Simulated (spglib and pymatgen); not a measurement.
```cif
data_Rb6Sb2
_chemical_formula_sum 'Rb6 Sb2'
_space_group_name_H-M_alt 'P63/mmc'
_space_group_IT_number 194
_space_group_name_Hall '-P 6c 2c'
_cell_length_a 6.37521
_cell_length_b 6.37521
_cell_length_c 11.26663
_cell_angle_alpha 90.000
_cell_angle_beta 90.000
_cell_angle_gamma 120.000
loop_
_atom_site_label
_atom_site_type_symbol
_atom_site_symmetry_multiplicity
_atom_site_Wyckoff_symbol
_atom_site_fract_x
_atom_site_fract_y
_atom_site_fract_z
_atom_site_occupancy
Rb1 Rb 2 b 0.00000 0.00000 0.25000 1
Rb2 Rb 4 f 0.66667 0.33333 0.08234 1
Sb1 Sb 2 c 0.33333 0.66667 0.25000 1
```

**Question.** Compute the powder pattern for Cu Kα radiation (λ = 1.54184 Å).

**Answer.** Simulated powder pattern, Cu Kα, λ = 1.54184 Å (kinematic, ideal powder, no thermal factors, no anomalous dispersion; the 30 strongest lines at most, above 1 %, up to 2θ = 90°):

| 2θ (°) | d (Å) | I/Imax (%) | hkl |
|---|---|---|---|
| 15.73 | 5.633 | 13 | (0002) |
| 16.05 | 5.521 | 9.6 | (1 0 -1 0) |
| 17.89 | 4.958 | 3.8 | (1 0 -1 1) |
| 22.55 | 3.943 | 12 | (1 0 -1 2) |
| 27.99 | 3.188 | 100 | (1 1 -2 0) |
| 28.75 | 3.105 | 83 | (1 0 -1 3) |
| 31.77 | 2.817 | 2.6 | (0004) |
| 32.27 | 2.774 | 13 | (1 1 -2 2) |
| 35.79 | 2.509 | 3.3 | (1 0 -1 4) |
| 36.24 | 2.479 | 3.4 | (2 0 -2 2) |
| 40.56 | 2.224 | 33 | (2 0 -2 3) |
| 42.85 | 2.111 | 6.7 | (1 1 -2 4) |
| 46.40 | 1.957 | 3.3 | (2 1 -3 2) |
| 48.48 | 1.878 | 7.1 | (0006) |
| 49.53 | 1.840 | 20 | (3 0 -3 0) |
| 50.00 | 1.824 | 35 | (2 1 -3 3) |
| 52.29 | 1.749 | 3.4 | (3 0 -3 2) |
| 54.74 | 1.677 | 1.8 | (2 1 -3 4) |
| 56.91 | 1.618 | 26 | (1 1 -2 6) |
| 57.85 | 1.594 | 12 | (2 2 -4 0) |
| 60.05 | 1.541 | 2.4 | (3 0 -3 4) |
| 60.36 | 1.534 | 2.2 | (2 2 -4 2) |
| 65.87 | 1.418 | 15 | (3 1 -4 3) |
| 71.82 | 1.314 | 13 | (3 0 -3 6) |
| 73.03 | 1.296 | 5.6 | (4 0 -4 3) |
| 78.32 | 1.221 | 4.6 | (1 0 -1 9) |
| 78.76 | 1.215 | 10 | (2 2 -4 6) |
| 79.56 | 1.205 | 9.9 | (4 1 -5 0) |
| 79.93 | 1.200 | 8.8 | (3 2 -5 3) |
| 85.09 | 1.140 | 3.8 | (2 0 -2 9) |

Coordinates from mp-16319 of the Materials Project (computed, not measured). Worked out with spglib and pymatgen to 0.01 Å.
